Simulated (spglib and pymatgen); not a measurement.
# TmTl: one structure

```cif
data_TlTm
_chemical_formula_sum 'Tm1 Tl1'
_space_group_name_H-M_alt 'Pm-3m'
_space_group_IT_number 221
_space_group_name_Hall '-P 4 2 3'
_cell_length_a 3.71618
_cell_length_b 3.71618
_cell_length_c 3.71618
_cell_angle_alpha 90.000
_cell_angle_beta 90.000
_cell_angle_gamma 90.000
loop_
_atom_site_label
_atom_site_type_symbol
_atom_site_symmetry_multiplicity
_atom_site_Wyckoff_symbol
_atom_site_fract_x
_atom_site_fract_y
_atom_site_fract_z
_atom_site_occupancy
Tm1 Tm 1 b 0.50000 0.50000 0.50000 1
Tl1 Tl 1 a 0.00000 0.00000 0.00000 1
```

Problem. Compute the powder pattern for Mo Kα radiation (λ = 0.71073 Å).

Solution. Simulated powder pattern, Mo Kα, λ = 0.71073 Å (kinematic, ideal powder, no thermal factors, no anomalous dispersion; the 30 strongest lines at most, above 1 %, up to 2θ = 45°):

```
2θ (°)  I/Imax (%)    hkl
------  ----------  -----
15.54          100  (110)
22.05           20  (200)
27.09           45  (211)
31.38           14  (220)
35.20           20  (310)
38.69          4.9  (222)
41.93           23  (321)
44.98          2.2  (400)
```

The structure is the DFT-relaxed one (GGA, GGA+U or r2SCAN) of Materials Project entry mp-515. By spglib and pymatgen, symprec 0.01 Å.
